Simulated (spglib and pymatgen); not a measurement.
## Cs2RbFe(CN)6 in P2₁/c

Space group P2₁/c (No. 14); a = 7.8013 Å, b = 8.2503 Å, c = 13.5519 Å, α = γ = 90.00°, β = 124.11°

| atom | site | symmetry | x | y | z |
|---|---|---|---|---|---|
| Cs | 4e | 1 | 0.2792 | 0.4216 | 0.2549 |
| Rb | 2d | -1 | 0.5000 | 0.0000 | 0.5000 |
| Fe | 2a | -1 | 0.0000 | 0.0000 | 0.0000 |
| C | 4e | 1 | 0.0778 | 0.0247 | 0.1601 |
| C | 4e | 1 | 0.2373 | 0.1178 | 0.0326 |
| C | 4e | 1 | 0.1665 | 0.8077 | 0.0492 |
| N | 4e | 1 | 0.1237 | 0.0452 | 0.2575 |
| N | 4e | 1 | 0.3854 | 0.1881 | 0.0552 |
| N | 4e | 1 | 0.2702 | 0.6915 | 0.0798 |

**Question.** What layers does a cut along (100) meet, and what is the surface unit cell?

**Answer.** Surface mesh 8.250 Å × 13.552 Å, angle 90.0°, area 111.81 Å². The stacking repeats (up to a lateral shift) every 6.459 Å. Layers (atoms within 0.1 Å grouped), per mesh:

```json
[
 {"layer": "1", "height (Å)": "0.00", "atoms": "Rb2", "gap to next (Å)": "0.74"},
 {"layer": "2", "height (Å)": "0.74", "atoms": "N2", "gap to next (Å)": "0.71"},
 {"layer": "3", "height (Å)": "1.46", "atoms": "Cs2 N2", "gap to next (Å)": "0.24"},
 {"layer": "4", "height (Å)": "1.70", "atoms": "C2", "gap to next (Å)": "0.46"},
 {"layer": "5", "height (Å)": "2.15", "atoms": "C2", "gap to next (Å)": "0.28"},
 {"layer": "6", "height (Å)": "2.43", "atoms": "N2", "gap to next (Å)": "0.30"},
 {"layer": "7", "height (Å)": "2.73", "atoms": "C2", "gap to next (Å)": "0.50"},
 {"layer": "8", "height (Å)": "3.23", "atoms": "Fe2", "gap to next (Å)": "0.50"},
 {"layer": "9", "height (Å)": "3.73", "atoms": "C2", "gap to next (Å)": "0.30"},
 {"layer": "10", "height (Å)": "4.03", "atoms": "N2", "gap to next (Å)": "0.28"},
 {"layer": "11", "height (Å)": "4.30", "atoms": "C2", "gap to next (Å)": "0.46"},
 {"layer": "12", "height (Å)": "4.76", "atoms": "C2", "gap to next (Å)": "0.24"},
 {"layer": "13", "height (Å)": "5.00", "atoms": "N2 Cs2", "gap to next (Å)": "0.71"},
 {"layer": "14", "height (Å)": "5.72", "atoms": "N2", "gap to next (Å)": "0.74"}
]
```

The structure is the DFT-relaxed one (GGA, GGA+U or r2SCAN) of Materials Project entry mp-505661. Analysis: spglib and pymatgen, 0.01 Å.
